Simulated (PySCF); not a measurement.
AlH2, multiplicity 2. Atoms are numbered in the order given.

```xyz
3

Al     0.0000     0.0000     0.1096
H      0.0000     1.3709    -0.7124
H      0.0000    -1.3709    -0.7124
```
Charge 0, spin multiplicity 2.

The structure is a stationary point at ωB97X-D3(BJ)/def2-TZVPD. The spin state was assumed, not searched. The isomer is the one that the SMILES or the coordinates give; other isomers of the formula were not compared.

These are C-PCM-M06-2X/def2-TZVPD (PySCF) values and carry that method's errors.

The values are the electrostatic part of the solvation free energy, E(continuum) − E(gas) at the gas-phase geometry, in a cavity of scaled van der Waals radii (PySCF's table); cavitation and dispersion terms are not included. A continuum can't describe solvent molecules that bind to the metal. The dipole moment in vacuum is 0.64 D.

| solvent | ε | ΔG(elec) (kcal/mol) | dipole (D) |
|---|---|---|---|
| water | 78.36 | -3.3 | 1.04 |
| dimethylsulfoxide | 46.83 | -3.3 | 1.03 |
| ethanol | 24.85 | -3.2 | 1.02 |
